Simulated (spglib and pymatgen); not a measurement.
# CaP₃: one structure

An unreduced description of a crystal follows.

```yaml
crystal:
  lattice:
    - [4.37194, 0.40951, 4.77099]
    - [7.70788, -4.13684, -1.79266]
    - [8.74337, 0.52670, 1.28524]
  atoms:
    - { symbol: Ca, position: [0.53965, 0.02164, 0.87009] }
    - { symbol: Ca, position: [0.46449, 0.58950, 0.65723] }
    - { symbol: P, position: [0.20136, 0.73859, 0.95738] }
    - { symbol: P, position: [0.69041, 0.50228, 0.07386] }
    - { symbol: P, position: [0.70298, 0.20172, 0.96730] }
    - { symbol: P, position: [0.80278, 0.87255, 0.56994] }
    - { symbol: P, position: [0.30116, 0.40942, 0.56002] }
    - { symbol: P, position: [0.31373, 0.10886, 0.45346] }
```

Problem. Reduce this cell to its standard setting and name the space group.

Solution. Triclinic, point group -1, Pearson symbol aP8; the primitive cell holds 8 atoms. Sites, in one of the equivalent choices of origin:

Space group P-1 (No. 2); a = 5.5923 Å, b = 5.6653 Å, c = 5.6828 Å, α = 69.69°, β = 79.75°, γ = 75.03°

```
atom  site  symmetry       x       y       z
----  ----  --------  ------  ------  ------
Ca      2i         1  0.3225  0.3601  0.3560
P       2i         1  0.5998  0.8007  0.0954
P       2i         1  0.0069  0.1953  0.0015
P       2i         1  0.8733  0.1740  0.3930
```

The structure is the DFT-relaxed one (GGA, GGA+U or r2SCAN) of Materials Project entry mp-9122. By spglib and pymatgen, symprec 0.01 Å.
